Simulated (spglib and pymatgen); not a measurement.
Simulated powder pattern, Fe Kα, λ = 1.93735 Å (kinematic, ideal powder, no thermal factors, no anomalous dispersion; the 14 strongest lines at most, above 1 %, up to 2θ = 90°):

```csv
2θ (°),I/Imax (%)
20.42,40
28.28,14
37.56,71
40.98,100
43.13,87
54.17,51
58.50,12
59.77,53
70.10,45
76.88,7.5
80.17,17
82.74,4.7
83.80,4.9
84.90,42
```

Q: Which structure gives this pattern?
(A) YbGaNi, Pnma (No. 62), a = 6.9266 Å, b = 4.1812 Å, c = 7.3271 Å, α = β = γ = 90.00°
(B) Yb(AlGe)2, P-3m1 (No. 164), a = b = 4.1861 Å, c = 7.0710 Å, α = β = 90.00°, γ = 120.00°
(C) Yb(AlGa)2, I4/mmm (No. 139), a = b = 4.2551 Å, c = 10.9283 Å, α = β = γ = 90.00°
(D) YbAl2Pd, Cmcm (No. 63), a = 4.2855 Å, b = 9.9631 Å, c = 7.2700 Å, α = β = γ = 90.00°

A: C, Yb(AlGa)2, I4/mmm (No. 139), a = b = 4.2551 Å, c = 10.9283 Å, α = β = γ = 90.00°

Other candidates: YbGaNi, DFT-relaxed, Materials Project mp-1095431; YbAl2Pd, DFT-relaxed, Materials Project mp-1080600; Yb(AlGe)2, DFT-relaxed, Materials Project mp-4041.

The structure is the DFT-relaxed one (GGA, GGA+U or r2SCAN) of Materials Project entry mp-573498. (spglib and pymatgen; tolerance 0.01 Å.)
